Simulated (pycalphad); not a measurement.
## Phase fractions of Zn-22.1Sn (at.%)

Computed with pycalphad from the COST 507 light-alloy database (1999), at 1 atm. The database dates from 1999; later assessments differ in places, in temperatures and in the compounds included. Amounts are mole fractions of atoms.

```
T (°C)  liquid  hcp (Zn)  bct (Sn)
------  ------  --------  --------
377      1.000         -         -
352      0.537     0.463         -
327      0.412     0.588         -
302      0.353     0.647         -
277      0.316     0.684         -
252      0.290     0.710         -
227      0.271     0.729         -
202      0.257     0.743         -
177          -     0.778     0.222
152          -     0.778     0.222
127          -     0.778     0.222
102          -     0.778     0.222
77           -     0.778     0.222
52           -     0.779     0.221
27           -     0.779     0.221
```
